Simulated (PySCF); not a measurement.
Gas-phase reaction: Sn(OH)2 + 3 O → SnO + 2 HO2

Energies from PySCF, thermal terms from the rigid-rotor harmonic-oscillator model, ideal gas at 1 bar. † marks an energy on the PBE0/def2-TZVP geometry and frequencies; other levels use their own. Open shells (unrestricted): O (multiplicity 3), HO2 (multiplicity 2); the rest are closed-shell singlets. Spin-orbit splitting is ignored; it lowers the true energy and changes the entropy of O. B3LYP is the form with VWN-RPA correlation. Sn: scalar-relativistic def2 core potential, no spin-orbit coupling. Sn(OH)2: computed as isolated molecules; such fragments, hydroxides, amides, oligomers or adducts are transient or little studied in the gas.

B3LYP/def2-TZVP† gives ΔH°(298 K) = -340 kJ.

**Question.** What do PBE/def2-SVP, M06-2X/def2-TZVP†, ωB97M-V/def2-TZVP† give?

**Answer.** PBE/def2-SVP: -508 kJ; M06-2X/def2-TZVP†: -276 kJ; ωB97M-V/def2-TZVP†: -317 kJ. For scale, ΔH°(298 K) is -340 kJ at this level, -317 kJ at ωB97M-V/def2-TZVP†, and runs from -1239 to 280 kJ over the 18 levels computed.
